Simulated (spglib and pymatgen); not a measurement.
Simulated powder pattern, Co Kα, λ = 1.79026 Å (kinematic, ideal powder, no thermal factors, no anomalous dispersion; the 14 strongest lines at most, above 1 %, up to 2θ = 90°):

| 2θ (°) | I/Imax (%) |
|---|---|
| 31.97 | 28 |
| 36.45 | 100 |
| 36.61 | 65 |
| 36.70 | 25 |
| 37.38 | 87 |
| 38.09 | 12 |
| 39.46 | 49 |
| 40.47 | 29 |
| 41.86 | 19 |
| 44.95 | 13 |
| 48.20 | 37 |
| 51.48 | 12 |
| 62.01 | 20 |
| 65.19 | 12 |

Problem. To which candidate does the pattern belong?
A. TbIn5Co, P4/mmm (No. 123), a = b = 4.5472 Å, c = 7.4632 Å, α = β = γ = 90.00°
B. TbHoCo4, F-43m (No. 216), a = b = c = 7.1418 Å, α = β = γ = 90.00°
C. Tb5CoSb2, Pnma (No. 62), a = 12.2148 Å, b = 8.7687 Å, c = 7.9446 Å, α = β = γ = 90.00°
D. Tb2Co3Ni, R-3m, hexagonal axes (No. 166), a = b = 4.9185 Å, c = 13.2667 Å, α = β = 90.00°, γ = 120.00°

Solution. C, Tb5CoSb2, Pnma (No. 62), a = 12.2148 Å, b = 8.7687 Å, c = 7.9446 Å, α = β = γ = 90.00°

Other candidates: Tb2Co3Ni, DFT-relaxed, Materials Project mp-1217693; TbIn5Co, DFT-relaxed, Materials Project mp-1206209; TbHoCo4, DFT-relaxed, Materials Project mp-1217482.

Coordinates from mp-510592 of the Materials Project (computed, not measured). Analysis: spglib and pymatgen, 0.01 Å.
